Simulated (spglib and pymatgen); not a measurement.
Space group P-3m1 (No. 164); a = 4.029 Å, b = 4.029 Å, c = 9.874 Å, α = 90.00°, β = 90.00°, γ = 120.00°

| atom | site | symmetry | x | y | z |
|---|---|---|---|---|---|
| Na | 1b | -3m. | 0.0000 | 0.0000 | 0.5000 |
| Na | 2d | 3m. | 0.3333 | 0.6667 | 0.1781 |
| Br | 1a | -3m. | 0.0000 | 0.0000 | 0.0000 |
| Cl | 2d | 3m. | 0.6667 | 0.3333 | 0.3389 |

Question: Decompose the zone-centre vibrations into irreducible representations and say which are IR or Raman active.

Answer: Point group -3m, 6 atoms in the primitive cell, 18 modes. Γ = 2A1g + 2Eg + 4A2u + 4Eu. Acoustic: A2u + Eu. IR active: 3A2u + 3Eu. Raman active: 2A1g + 2Eg. Silent: none. (Labels as in phonopy's character tables, standard setting.)

Question: Can this crystal be polar, piezoelectric or chiral, and how many independent tensor components has it?

Answer: 
| Property | Result |
|---|---|
| Point group | -3m |
| Centre of inversion | yes |
| Chiral (Sohncke) group | no |
| Spontaneous polarisation | forbidden |
| Dielectric tensor | 2 independent; non-zero ε11, ε22, ε33 |
| Piezoelectric tensor | all zero |
| Elastic tensor | 6 independent; non-zero C11, C12, C13, C14, C22, C23, C24, C33, C44, C55, C56, C66 |

(Cartesian frame: a along x, b in the xy plane; Voigt indices.)

Coordinates from mp-1221224 of the Materials Project (computed, not measured). Analysis: spglib and pymatgen, 0.01 Å.
